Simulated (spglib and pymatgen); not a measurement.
Space group Pnma (No. 62); a = 7.6430 Å, b = 4.3631 Å, c = 9.1431 Å, α = β = γ = 90.00°

```csv
atom,site,symmetry,x,y,z
La,4c,.m.,0.2413,0.7500,0.1314
Se,4c,.m.,0.4590,0.2500,0.3283
Cl,4c,.m.,0.1349,0.7500,0.4403
```

**Question.** Compute the powder pattern for Cu Kα radiation (λ = 1.54184 Å).

**Answer.** Simulated powder pattern, Cu Kα, λ = 1.54184 Å (kinematic, ideal powder, no thermal factors, no anomalous dispersion; the 30 strongest lines at most, above 1 %, up to 2θ = 90°):

```tsv
2θ (°)	d (Å)	I/Imax (%)	hkl
22.58	3.938	8.4	(011)
22.66	3.923	45	(102)
23.28	3.822	10	(200)
25.45	3.500	40	(111)
30.65	2.917	25	(112)
31.11	2.875	18	(210)
31.60	2.831	18	(103)
32.65	2.742	100	(211)
35.94	2.499	22	(013)
37.89	2.375	48	(113)
39.42	2.286	15	(004)
40.54	2.225	39	(302)
41.39	2.182	31	(020)
42.25	2.139	13	(311)
43.26	2.091	11	(213)
46.28	1.962	7.9	(204)
47.59	1.911	6.5	(400)
47.70	1.907	13	(122)
52.99	1.728	8.1	(123)
58.48	1.578	9.2	(024)
59.32	1.558	25	(322)
59.95	1.543	17	(215)
62.11	1.494	6.9	(106)
65.50	1.425	11	(511)
69.97	1.344	11	(231)
72.49	1.304	10	(513)
73.16	1.294	6.8	(133)
77.26	1.235	6.6	(117)
77.41	1.233	7.4	(126)
78.63	1.217	6.6	(424)
```

Coordinates from mp-1102246 of the Materials Project (computed, not measured). Analysis: spglib and pymatgen, 0.01 Å.
